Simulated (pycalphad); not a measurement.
# Effect of Mg content in Y-Mg

All values are pycalphad results on the COST 507 light-alloy database (1999) (1 atm), not direct measurements. No gas phase is included, though pure Mg would boil below 1645 K. The database dates from 1999; later assessments differ in places, in temperatures and in the compounds included. Phase fractions are per mole of atoms. Kinetics are ignored, which matters at the lower temperatures.

```tsv
alloy	liquidus (K)	first solid	solidus (K)	phases at 550 K
Y-16.43Mg (at.%)	1645	bcc	1518	hcp 0.69, MGY_GAMMA 0.31
Y-49.28Mg (at.%)	1269	bcc	1213	MGY_GAMMA 0.99, hcp 0.01
Y-65.7Mg (at.%)	(withheld)	(withheld)	(withheld)	(withheld)
```

Some entries are withheld; supply them.


- Y-65.7Mg (at.%), liquidus (K): 1146
- Y-65.7Mg (at.%), first solid: MGY_GAMMA
- Y-65.7Mg (at.%), solidus (K): 1058
- Y-65.7Mg (at.%), phases at 550 K: MG2Y 0.94, MGY_GAMMA 0.06

Database names, with the compositions (at.%) that they take in these runs: MGY_GAMMA: Mg 50-53 Y 47-50; MG2Y: Mg 67 Y 33.
